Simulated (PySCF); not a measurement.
Gas-phase reaction: SnCl4 → SnCl2 + 2 Cl

Computed with PySCF and rigid-rotor harmonic-oscillator thermochemistry at 1 bar. † marks an energy on the PBE0/def2-TZVP geometry and frequencies. MP2 freezes the core. Open shells (unrestricted): Cl (multiplicity 2, electronic degeneracy 6); the rest are closed-shell singlets. Spin-orbit splitting is ignored; it lowers the true energy and changes the entropy of Cl. B3LYP is the form with VWN-RPA correlation. Sn: scalar-relativistic def2 core potential, no spin-orbit coupling. MP2 isn't extrapolated to the basis-set limit; its ΔH°(298 K) is 521.5 kJ in def2-SVP and 544.1 kJ in def2-TZVPP. The harmonic model lacks anharmonicity and excited electronic states, which grow with temperature; levels with a mode under 35 cm⁻¹ are left out. Soft modes under 120 cm⁻¹ make the harmonic entropy rough for SnCl4, SnCl2.

ΔH° and ΔS° at 298 K: B3LYP/def2-TZVP† 469 kJ, 274 J/K; HF/def2-TZVP† 378 kJ, 274 J/K; MP2/def2-SVP† 522 kJ, 274 J/K.

Task: With the heat capacities included, give log10 K (1 bar) at 800, 1000, 1200, 1800, 2500 K from B3LYP/def2-TZVP†, HF/def2-TZVP†, MP2/def2-SVP†.

Result: 
```
T (K)  B3LYP/def2-TZVP†  HF/def2-TZVP†  MP2/def2-SVP†
-----  ----------------  -------------  -------------
800               -16.4          -10.5          -19.8
1000              -10.3           -5.6          -13.0
1200               -6.3           -2.3           -8.6
1800                0.4            3.1           -1.1
2500                4.1            6.0            3.0
```
